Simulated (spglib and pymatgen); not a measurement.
```cif
data_Al4Cs4F24Pd4
_chemical_formula_sum 'Cs4 Al4 Pd4 F24'
_space_group_name_H-M_alt 'Pnma'
_space_group_IT_number 62
_space_group_name_Hall '-P 2ac 2n'
_cell_length_a 7.62421
_cell_length_b 7.27979
_cell_length_c 10.44765
_cell_angle_alpha 90.000
_cell_angle_beta 90.000
_cell_angle_gamma 90.000
loop_
_atom_site_label
_atom_site_type_symbol
_atom_site_symmetry_multiplicity
_atom_site_Wyckoff_symbol
_atom_site_fract_x
_atom_site_fract_y
_atom_site_fract_z
_atom_site_occupancy
Cs1 Cs 4 c 0.49551 0.25000 0.13974 1
Al1 Al 4 a 0.00000 0.00000 0.00000 1
Pd1 Pd 4 c 0.24445 0.75000 0.25241 1
F1 F 8 d 0.17593 0.02174 0.88254 1
F2 F 8 d 0.16298 0.51629 0.12725 1
F3 F 4 c 0.00724 0.25000 0.64874 1
F4 F 4 c 0.49462 0.25000 0.47586 1
```

Task: Treat the ions as point charges Cs +1, Al +3, Pd +2, F -1: what are the Madelung potentials and the lattice sum per formula unit?

Result: Ewald energy -110.23 eV per CsAlPdF6 (-10635 kJ/mol). Potentials: Cs (4c) -9.01 V, Al (4a) -31.81 V, Pd (4c) -19.79 V, F (8d at 0.176, 0.022, 0.883) 12.69 V, F (8d at 0.163, 0.516, 0.127) 12.73 V, F (4c at 0.007, 0.250, 0.649) 10.11 V, F (4c at 0.495, 0.250, 0.476) 15.48 V (zero of potential: the cell average). This is the point-charge term alone, without repulsion, polarisation or covalency.

Coordinates from mp-17033 of the Materials Project (computed, not measured). Worked out with spglib and pymatgen to 0.01 Å.
